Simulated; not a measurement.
# TiO2 (1T sheet): how robust is the cRPA U?

Aim: hold the target of a cRPA run on TiO2 (1T sheet) and move one thing at a time.

Calculated with an electronic-structure code; constrained RPA on PBEsol, plane waves, PAW.

Most raw output is cut from this account.

### Step 1. Starting point

The cell holds 3 atoms: 1 Ti and 2 O. Cell: a = 2.958 Å, b = 2.958 Å, c = 28.557 Å, α = 90.0°, β = 90.0°, γ = 120.0°. Vacuum lies along c.

The structure was relaxed with PBEsol. The structure was generated from a model, not taken from a measurement. The runs that relaxed it are not among those shown. The program's search for lower electronic states was switched off, so nothing shows that the state found is the lowest. The default PAW set here is soft_2. Its files were made with PBE. The Coulomb interaction is cut off across the vacuum.

### Step 2. Base: Ti t2g, bands c1 to c3, 6×6×1 mesh, medium accuracy

Constrained RPA screens the interaction with every transition except those inside the target bands, which a later many-body model would treat itself.

input.yaml

```yaml
crystal:
  lattice:
    - [0.0, 2.09137625, 2.09137625]
    - [2.09137625, -2.09137625, 0.0]
    - [16.48760825, 16.48760825, -16.48760825]
  atoms:
    - { symbol: Ti, position: [0.0, 0.0, 0.3217853089] }
    - { symbol: O, position: [0.3333333333, 0.6666666667, 0.3554250051] }
    - { symbol: O, position: [0.6666666667, 0.3333333333, 0.2881456128] }
  periodic: [true, true, false]
kpoints:
  mp_grid: { grid: [9, 9, 1] }
hamiltonian:
  xc: pbesol
scf:
  occupations: { method: gaussian, width: 0.08 }
  n_extra_bands: 19
  max_iter: 150
  lower_state_search: "off"
output:
  crpa:
    kmesh: [6, 6, 1]
    target_bands: [c1, c3]
    projections: [{ species: Ti, l: d, shell: 3, orbitals: [dxz, dyz, dxy] }]
  local_orbitals:
    kmesh: [12, 12, 1]
    orbitals: [{ species: Ti, l: d, shell: 3, orbitals: [dxz, dyz, dxy] }]
    window: { bands: [c1, c3] }
    seedname: lo
```

Started as:

```console
$ dft run input.yaml --threads 8 --pin off --max-ram 14745MiB --backend cpu --events-out ev --progress --plain --runs-dir out
```

It took 24 s on 8 threads of Arm Neoverse V2, shared host; peak memory 1.9 GiB; 2.8 min of CPU time.

This step gave:

```yaml
u: 4.450 eV
u_prime_inter_orbital: 3.604 eV
j: 0.4125 eV
bare_v: 15.71 eV
bare_j: 0.5504 eV
stated_bound_on_u: 0.01008 eV
u_over_bare_v: 0.2833
electrons_in_the_window: 0
head_of_the_constrained_inverse_dielectric_matrix: 0.6698
least_eigenvalue_of_the_projection_s_overlap: 0.6279
target_functions: 3
bands_in_the_sums: 30
r_m_s_miss_of_the_model_bands: 1.35e-4 eV
width_of_the_target_bands: 1.803 eV
weight_of_the_projected_orbitals_in_the_window: 0.8326
```

On the Ti t2g shell, screening brings the on-site interaction from 15.7 eV down to U = 4.45 eV.

### Step 3. Changed: 9×9×1 mesh

input.yaml, as its differences from that of step 2:

```diff
@@ -21,9 +21,4 @@
   crpa:
-    kmesh: [6, 6, 1]
+    kmesh: [9, 9, 1]
     target_bands: [c1, c3]
     projections: [{ species: Ti, l: d, shell: 3, orbitals: [dxz, dyz, dxy] }]
-  local_orbitals:
-    kmesh: [12, 12, 1]
-    orbitals: [{ species: Ti, l: d, shell: 3, orbitals: [dxz, dyz, dxy] }]
-    window: { bands: [c1, c3] }
-    seedname: lo
```

Run time: 62 s. Hardware: 8 threads; peak memory 2.1 GiB; 7.6 min of CPU time.

Numbers from this step:

| Item | Value |
| --- | --- |
| U | 4.454 eV |
| U prime (inter-orbital) | 3.608 eV |
| J | 0.4123 eV |
| bare V | 15.69 eV |
| bare J | 0.5502 eV |
| stated bound on U | 0.01005 eV |
| U over bare V | 0.2839 |
| electrons in the window | 0 |
| head of the constrained inverse dielectric matrix | 0.6875 |
| least eigenvalue of the projection's overlap | 0.6300 |
| target functions | 3 |
| bands in the sums | 30 |
| width of the target bands | 1.803 eV |
| weight of the projected orbitals in the window | 0.8326 |

On the Ti t2g shell, screening brings the on-site interaction from 15.7 eV down to U = 4.45 eV.

### Step 4. Changed: accuracy low

input.yaml, as its differences from that of step 3:

```diff
@@ -21,4 +21,5 @@
   crpa:
-    kmesh: [9, 9, 1]
+    kmesh: [6, 6, 1]
     target_bands: [c1, c3]
     projections: [{ species: Ti, l: d, shell: 3, orbitals: [dxz, dyz, dxy] }]
+    accuracy: low
```

Wall time 15 s (8 threads); peak memory 1.9 GiB; 1.7 min of CPU time.

Numbers from this step:

```yaml
u: 4.404 eV
u_prime_inter_orbital: 3.565 eV
j: 0.4092 eV
bare_v: 15.71 eV
bare_j: 0.5504 eV
stated_bound_on_u: 0.1321 eV
u_over_bare_v: 0.2804
electrons_in_the_window: 0
head_of_the_constrained_inverse_dielectric_matrix: 0.6698
least_eigenvalue_of_the_projection_s_overlap: 0.6279
target_functions: 3
bands_in_the_sums: 30
width_of_the_target_bands: 1.803 eV
weight_of_the_projected_orbitals_in_the_window: 0.8326
```

On the Ti t2g shell, screening brings the on-site interaction from 15.7 eV down to U = 4.40 eV.

### Step 5. Changed: smooth pair densities

input.yaml, as its differences from that of step 4:

```diff
@@ -24,2 +24,2 @@
     projections: [{ species: Ti, l: d, shell: 3, orbitals: [dxz, dyz, dxy] }]
-    accuracy: low
+    pair_densities: pseudo
```

Wall time 21 s (8 threads); peak memory 1.9 GiB.

This step gave:

```yaml
u: 4.463 eV
u_prime_inter_orbital: 3.600 eV
j: 0.4210 eV
bare_v: 15.71 eV
bare_j: 0.5504 eV
stated_bound_on_u: 0.01139 eV
u_over_bare_v: 0.2842
electrons_in_the_window: 0
head_of_the_constrained_inverse_dielectric_matrix: 0.6698
least_eigenvalue_of_the_projection_s_overlap: 0.6279
target_functions: 3
bands_in_the_sums: 30
width_of_the_target_bands: 1.803 eV
weight_of_the_projected_orbitals_in_the_window: 0.8326
```

On the Ti t2g shell, screening brings the on-site interaction from 15.7 eV down to U = 4.46 eV.

### Step 6. Changed: a wide Fermi-Dirac smearing

input.yaml, as its differences from that of step 5:

```diff
@@ -15,3 +15,3 @@
 scf:
-  occupations: { method: gaussian, width: 0.08 }
+  occupations: { method: fermi_dirac, width: 0.5 }
   n_extra_bands: 19
@@ -24,2 +24 @@
     projections: [{ species: Ti, l: d, shell: 3, orbitals: [dxz, dyz, dxy] }]
-    pair_densities: pseudo
```

Wall time 1.8 s (8 threads); peak memory 0.57 GiB.

The self-consistent loop converged; the step after it was not made. The program's words: cRPA refused: cRPA: band v3 at k-index 0 must be full below output.crpa.target_bands = [c1, c3] or empty above, but its occupation deviates by 1.35e-2 of a full band (tolerance 1e-3). Include the band in the window or, for the tail of a fermi_dirac temperature, lower scf.occupations.width or leave the width out

The fault put into this input: a wide Fermi-Dirac smearing.

### Step 7. Changed: potentials

This step: constrained RPA on PBEsol, plane waves, norm-conserving pseudopotentials.

input.yaml, as its differences from that of step 6:

```diff
@@ -14,4 +14,5 @@
   xc: pbesol
+  pseudopotentials: { kind: nc }
 scf:
-  occupations: { method: fermi_dirac, width: 0.5 }
+  occupations: { method: gaussian, width: 0.08 }
   n_extra_bands: 19
```

Wall time 86 s (8 threads); peak memory 5.3 GiB.

This step gave:

| Property | Result |
| --- | --- |
| U | 4.474 eV |
| U prime (inter-orbital) | 3.631 eV |
| J | 0.4122 eV |
| bare V | 15.70 eV |
| bare J | 0.5510 eV |
| stated bound on U | 0.009333 eV |
| U over bare V | 0.2850 |
| electrons in the window | 0 |
| head of the constrained inverse dielectric matrix | 0.6718 |
| least eigenvalue of the projection's overlap | 0.6285 |
| target functions | 3 |
| bands in the sums | 30 |
| width of the target bands | 1.801 eV |
| weight of the projected orbitals in the window | 0.8338 |

On the Ti t2g shell, screening brings the on-site interaction from 15.7 eV down to U = 4.47 eV.

### Step 8. Changed: r2SCAN

This step: constrained RPA on r2SCAN, plane waves, PAW.

input.yaml, as its differences from that of step 7:

```diff
@@ -13,4 +13,3 @@
 hamiltonian:
-  xc: pbesol
-  pseudopotentials: { kind: nc }
+  xc: r2scan
 scf:
```

Wall time 43 s (8 threads); peak memory 2.5 GiB.

Numbers from this step:

```yaml
u: 4.894 eV
u_prime_inter_orbital: 4.001 eV
j: 0.4370 eV
bare_v: 16.13 eV
bare_j: 0.5748 eV
stated_bound_on_u: 0.01017 eV
u_over_bare_v: 0.3034
electrons_in_the_window: 0
head_of_the_constrained_inverse_dielectric_matrix: 0.6954
least_eigenvalue_of_the_projection_s_overlap: 0.6454
target_functions: 3
bands_in_the_sums: 30
width_of_the_target_bands: 1.807 eV
weight_of_the_projected_orbitals_in_the_window: 0.8435
```

On the Ti t2g shell, screening brings the on-site interaction from 16.1 eV down to U = 4.89 eV.

### Step 9. Side by side

Times are wall times on 8 threads of Arm Neoverse V2, shared host, good to a factor of about two.

| run | bare V (eV) | U (eV) | J (eV) | bound on U (eV) | width (eV) | time |
| --- | --- | --- | --- | --- | --- | --- |
| target window | 15.71 | 4.450 | 0.412 | 0.0101 | 1.80 | 24 s |
| 9×9×1 mesh | 15.69 | 4.454 | 0.412 | 0.0101 | 1.80 | 62 s |
| accuracy low | 15.71 | 4.404 | 0.409 | 0.1321 | 1.80 | 15 s |
| smooth pair densities | 15.71 | 4.463 | 0.421 | 0.0114 | 1.80 | 21 s |
| potentials | 15.70 | 4.474 | 0.412 | 0.0093 | 1.80 | 86 s |
| r2SCAN | 16.13 | 4.894 | 0.437 | 0.0102 | 1.81 | 43 s |

### Step 10. Results

```yaml
target_window: U 4.45 eV, J 0.41 eV
9x9x1_mesh: U 4.45 eV, J 0.41 eV
accuracy_low: U 4.40 eV, J 0.41 eV
smooth_pair_densities: U 4.46 eV, J 0.42 eV
potentials: U 4.47 eV, J 0.41 eV
r2scan: U 4.89 eV, J 0.44 eV
```

**Reading.** 9×9×1 mesh moves U by +0.004 eV (within the solver's bounds, for the mean over orbitals) at 2.6 times the time. Accuracy low moves U by −0.05 eV (within the solver's bounds, for the mean over orbitals). Smooth pair densities moves U by +0.01 eV (within the solver's bounds, for the mean over orbitals). Potentials moves U by +0.02 eV at 3.6 times the time. r2SCAN moves U by +0.44 eV. The printed bound covers the solver alone, not the mesh. The parent state is non-magnetic and the interaction static (zero frequency); U depends on the window and the orbitals, so it belongs to this model alone.

[Paths, hosts, dates, memory and timing lines, banners, echoed tables and standing remarks are left out of the program output.]

[Logs are printed without paths, hosts, clocks, repeated set-up lines and the standing remarks that a program may print on its own settings, such as how far it seeks lower states.]

[Runs of the session that timed out or met a known fault of the program may be left out.]

[Hosts, paths, dates, database ids (printed as entryN), source tags and the programs' standing remarks are cut or masked in the printed files.]
